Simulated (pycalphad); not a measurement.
All values are pycalphad results on the COST 507 light-alloy database (1999) (1 atm), not direct measurements. The data set is of 1999 and partly superseded.

Molar enthalpy of Sn-50.13Zn (wt.%) in equilibrium (SER reference):

```csv
T (K),H (kJ/mol),phases
900,27.53,liquid
850,26.11,liquid
800,24.70,liquid
750,23.28,liquid
700,21.86,liquid
675,21.16,liquid
650,20.46,liquid
600,15.32,liquid + hcp (Zn)
550,11.85,liquid + hcp (Zn)
500,9.34,hcp (Zn) + liquid
450,4.10,hcp (Zn) + bct (Sn)
425,3.41,hcp (Zn) + bct (Sn)
400,2.72,hcp (Zn) + bct (Sn)
350,1.37,hcp (Zn) + bct (Sn)
300,0.05,hcp (Zn) + bct (Sn)
```

Cooling from 650 K to 450 K, across the freezing range, releases 16.4 kJ/mol, or 194 J/g. The slope is 28 J/(mol K) in the liquid and 28 J/(mol K) just below the solidus, where it includes any heat of precipitation. Liquidus 633 K, solidus 472 K. Changes were sought between steps of 25 K, so a narrower field can be missed.
